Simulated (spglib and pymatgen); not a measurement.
Space group P2₁/c (No. 14); a = 5.8933 Å, b = 5.8357 Å, c = 5.9346 Å, α = 90.00°, β = 112.87°, γ = 90.00°

```json
[
 {"atom": "Fe", "site": "4e", "symmetry": "1", "x": "0.7244", "y": "0.4996", "z": "0.2089"},
 {"atom": "As", "site": "4e", "symmetry": "1", "x": "0.1427", "y": "0.3633", "z": "0.3776"},
 {"atom": "Se", "site": "4e", "symmetry": "1", "x": "0.6556", "y": "0.1311", "z": "0.3215"}
]
```

Question: List the spots of the zero-order Laue zone for the beam along [110].

Answer: one of each Friedel pair, out to 0.84 1/Å (kinematic intensities, thin crystal, no double diffraction; above 0.5 % of the strongest):

```json
[
 {"hkl": "1 -1 -1", "g (1/Å)": "0.266", "d (Å)": "3.765", "I (%)": "18"},
 {"hkl": "1 -1 1", "g (1/Å)": "0.351", "d (Å)": "2.853", "I (%)": "16"},
 {"hkl": "002", "g (1/Å)": "0.366", "d (Å)": "2.734", "I (%)": "100"},
 {"hkl": "1 -1 -2", "g (1/Å)": "0.380", "d (Å)": "2.629", "I (%)": "15"},
 {"hkl": "2 -2 -1", "g (1/Å)": "0.484", "d (Å)": "2.066", "I (%)": "7.1"},
 {"hkl": "1 -1 2", "g (1/Å)": "0.499", "d (Å)": "2.002", "I (%)": "2.4"},
 {"hkl": "2 -2 0", "g (1/Å)": "0.503", "d (Å)": "1.988", "I (%)": "18"},
 {"hkl": "2 -2 -2", "g (1/Å)": "0.531", "d (Å)": "1.882", "I (%)": "30"},
 {"hkl": "1 -1 -3", "g (1/Å)": "0.535", "d (Å)": "1.871", "I (%)": "71"},
 {"hkl": "2 -2 2", "g (1/Å)": "0.701", "d (Å)": "1.426", "I (%)": "2.3"},
 {"hkl": "3 -3 -1", "g (1/Å)": "0.724", "d (Å)": "1.381", "I (%)": "2.3"},
 {"hkl": "004", "g (1/Å)": "0.731", "d (Å)": "1.367", "I (%)": "7.8"},
 {"hkl": "2 -2 -4", "g (1/Å)": "0.761", "d (Å)": "1.314", "I (%)": "7.7"},
 {"hkl": "3 -3 1", "g (1/Å)": "0.826", "d (Å)": "1.211", "I (%)": "14"},
 {"hkl": "1 -1 4", "g (1/Å)": "0.838", "d (Å)": "1.193", "I (%)": "7.8"},
 {"hkl": "2 -2 3", "g (1/Å)": "0.843", "d (Å)": "1.186", "I (%)": "2.6"}
]
```

Structure: Materials Project mp-1101894, relaxed with DFT. Worked out with spglib and pymatgen to 0.01 Å.
